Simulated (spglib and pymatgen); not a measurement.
K₂RbPrV₂O₈ in P-3m1

Space group P-3m1 (No. 164); a = 6.180 Å, b = 6.180 Å, c = 7.919 Å, α = 90.00°, β = 90.00°, γ = 120.00°

```
atom  site  symmetry       x       y       z
----  ----  --------  ------  ------  ------
K       2d       3m.  0.6667  0.3333  0.2931
Rb      1a      -3m.  0.0000  0.0000  0.0000
Pr      1b      -3m.  0.0000  0.0000  0.5000
V       2d       3m.  0.3333  0.6667  0.2449
O       2d       3m.  0.3333  0.6667  0.0324
O       6i       .m.  0.1783  0.3566  0.3217
```

Q: Expand the sites to the full conventional cell.

A: 14 atoms, in fractional coordinates:

```csv
atom,x,y,z
K,0.3333,0.6667,0.7069
K,0.6667,0.3333,0.2931
Rb,0.0000,0.0000,0.0000
Pr,0.0000,0.0000,0.5000
V,0.3333,0.6667,0.2449
V,0.6667,0.3333,0.7551
O,0.3333,0.6667,0.0324
O,0.6667,0.3333,0.9676
O,0.1783,0.3566,0.3217
O,0.1783,0.8217,0.3217
O,0.3566,0.1783,0.6783
O,0.6434,0.8217,0.3217
O,0.8217,0.1783,0.6783
O,0.8217,0.6434,0.6783
```

Structure: Materials Project mp-1211736, relaxed with DFT. Analysis: spglib and pymatgen, 0.01 Å.
